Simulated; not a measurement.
Gas-phase reaction in SMILES: OB(F)F [difluoroborinic acid] -> O[B]F + F atom (the B-F bond at the site shown breaks; other sites are not compared here)
Each molecule is optimised on its own at B3LYP-D3(BJ)/def2-TZVP, one conformer each, not searched for the lowest. Frequencies are from the program.

Quantity: bond dissociation energy (0 K, with B3LYP-D3(BJ) harmonic zero-point energies), in eV. Cores are frozen in the correlated levels unless marked. UHF or UKS for open shells. No spin-orbit coupling. No relativistic terms. Basis-set limits of correlation are two-point, X^-3; Hartree-Fock from the larger set.

```tsv
level	program	bond dissociation energy (eV)
B3LYP-D3(BJ)/def2-TZVPD	unnamed code + dftd3	7.16
PBE0/6-31G*	unnamed code	7.29
PBE0/def2-SVP	unnamed code	7.30
PBE0-D3(BJ)/def2-TZVP	unnamed code + dftd3	7.15
HSE06-D3(BJ)/def2-TZVPD	unnamed code + dftd3	7.14
HSE06-D4/def2-TZVPD	unnamed code + dftd4	7.14
LC-wPBE/def2-TZVPD	unnamed code	7.22
B2PLYP-D3(BJ)/def2-TZVPD	unnamed code + dftd3	7.25
CCSD(T)/cc-pwCVTZ	unnamed code	7.30
CCSD(T)/CBS(cc-pVTZ,cc-pVQZ)	unnamed code	7.42
```
